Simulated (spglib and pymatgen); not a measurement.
# Mg2NiIrO6: one structure

This cell was written in a non-standard basis with a shifted origin.

```
CELL_PARAMETERS angstrom
      4.20746     1.88414    -2.20350
      1.45183     2.82816    -6.65801
    -12.91553     4.05706     2.49028
ATOMIC_POSITIONS crystal
  Ir 0.70680 0.77512 0.86079
  Ir 0.20680 0.77512 0.36079
  Mg 0.41005 0.08783 0.61226
  Mg 0.03841 0.95947 0.11226
  Mg 0.00355 0.46241 0.10932
  Mg 0.37519 0.59077 0.60932
  Ni 0.70680 0.27512 0.86079
  Ni 0.20680 0.27512 0.36079
  O  0.41425 0.39100 0.93625
  O  0.18724 0.94854 0.61908
  O  0.36543 0.66419 0.79064
  O  0.50327 0.02635 0.29064
  O  0.99935 0.15924 0.78533
  O  0.55066 0.08512 0.11908
  O  0.29693 0.00832 0.43625
  O  0.91033 0.52389 0.43094
  O  0.04817 0.88605 0.93094
  O  0.11667 0.54192 0.28533
  O  0.86294 0.46512 0.60250
  O  0.22636 0.60170 0.10250
```

Q: Reduce this cell to its standard setting and name the space group.

A: Monoclinic, point group 2/m, Pearson symbol mP20; the primitive cell holds 20 atoms. Sites, in one of the equivalent choices of origin:

Space group P2₁/c (No. 14); a = 5.1096 Å, b = 5.3223 Å, c = 9.1040 Å, α = γ = 90.00°, β = 124.10°

```json
[
 {"atom": "Mg", "site": "4e", "symmetry": "1", "x": "0.2355", "y": "0.9358", "z": "0.2485"},
 {"atom": "Ni", "site": "2c", "symmetry": "-1", "x": "0.0000", "y": "0.0000", "z": "0.5000"},
 {"atom": "Ir", "site": "2b", "symmetry": "-1", "x": "0.5000", "y": "0.5000", "z": "0.5000"},
 {"atom": "O", "site": "4e", "symmetry": "1", "x": "0.6044", "y": "0.0683", "z": "0.2417"},
 {"atom": "O", "site": "4e", "symmetry": "1", "x": "0.8822", "y": "0.1811", "z": "0.0702"},
 {"atom": "O", "site": "4e", "symmetry": "1", "x": "0.2521", "y": "0.1913", "z": "0.4245"}
]
```

Coordinates from mp-1345538 of the Materials Project (computed, not measured). Analysis: spglib and pymatgen, 0.01 Å.
